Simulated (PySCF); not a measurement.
Gas-phase reaction: 6 GaCl + O2 = 2 Ga2O + 2 GaCl3

Method: PySCF energies plus ideal-gas RRHO corrections (1 bar). † marks an energy on the PBE0/def2-TZVP geometry and frequencies. MP2 and CCSD(T) freeze the core. Open shells (unrestricted): O2 (multiplicity 3); the rest are closed-shell singlets. B3LYP is the form with VWN-RPA correlation. Ga: all electrons, no relativistic terms. MP2 isn't extrapolated to the basis-set limit; its ΔH°(298 K) is -771.3 kJ in def2-SVP and -773.8 kJ in def2-TZVPP. CCSD(T) isn't extrapolated to the basis-set limit; its ΔH°(298 K) is -689.3 kJ in def2-SVP and -696.9 kJ in def2-TZVPP. The harmonic model lacks anharmonicity and excited electronic states, which grow with temperature; levels with a mode under 35 cm⁻¹ are left out. Soft modes under 120 cm⁻¹ make the harmonic entropy rough for Ga2O.

ΔH° and ΔS° at 298 K: B3LYP/def2-TZVP† -545 kJ, -420 J/K; CCSD(T)/def2-SVP† -689 kJ, -420 J/K; HF/def2-TZVP† -550 kJ, -420 J/K; MP2/def2-SVP† -771 kJ, -420 J/K; MP2/def2-TZVPP† -774 kJ, -420 J/K.

Problem. With the heat capacities included, give log10 K (1 bar) at 500, 800, 1000, 1200, 2500 K from B3LYP/def2-TZVP†, CCSD(T)/def2-SVP†, HF/def2-TZVP†, MP2/def2-SVP†, MP2/def2-TZVPP†.

Solution. 
| T (K) | B3LYP/def2-TZVP† | CCSD(T)/def2-SVP† | HF/def2-TZVP† | MP2/def2-SVP† | MP2/def2-TZVPP† |
|---|---|---|---|---|---|
| 500 | 35.1 | 50.2 | 35.6 | 58.8 | 59.0 |
| 800 | 14.1 | 23.5 | 14.4 | 28.8 | 29.0 |
| 1000 | 7.2 | 14.7 | 7.4 | 19.0 | 19.1 |
| 1200 | 2.6 | 8.9 | 2.8 | 12.5 | 12.6 |
| 2500 | -8.8 | -5.8 | -8.7 | -4.1 | -4.1 |
